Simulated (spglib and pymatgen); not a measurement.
LiBeH₃ in C2

Space group C2 (No. 5); a = 9.1385 Å, b = 3.8986 Å, c = 5.1404 Å, α = 90.00°, β = 99.85°, γ = 90.00°

```
atom  site  symmetry       x       y       z
----  ----  --------  ------  ------  ------
Li      4c         1  0.1255  0.9328  0.3676
Be      4c         1  0.2779  0.3752  0.1503
H       4c         1  0.4235  0.4364  0.2764
H       4c         1  0.1780  0.4399  0.3297
H       4c         1  0.2623  0.0077  0.1119
```

### Question
Decompose the zone-centre vibrations into irreducible representations and say which are IR or Raman active.

### Answer
Point group 2, 10 atoms in the primitive cell, 30 modes. Γ = 15A + 15B. Acoustic: A + 2B. IR active: 14A + 13B. Raman active: 14A + 13B. Silent: none. (Labels as in phonopy's character tables, standard setting.)

### Question
State what symmetry allows for the dielectric, piezoelectric and elastic tensors.

### Answer
| Property | Value |
|---|---|
| Point group | 2 |
| Centre of inversion | no |
| Chiral (Sohncke) group | yes |
| Spontaneous polarisation | allowed, components y |
| Dielectric tensor | 4 independent; non-zero ε11, ε22, ε33, ε13 |
| Piezoelectric tensor | 8 independent; non-zero d14, d16, d21, d22, d23, d25, d34, d36 |
| Elastic tensor | 13 independent; non-zero C11, C12, C13, C15, C22, C23, C25, C33, C35, C44, C46, C55, C66 |

(Cartesian frame: b along y, a along x; Voigt indices.)

The structure is the DFT-relaxed one (GGA, GGA+U or r2SCAN) of Materials Project entry mp-1079676. Analysis: spglib and pymatgen, 0.01 Å.
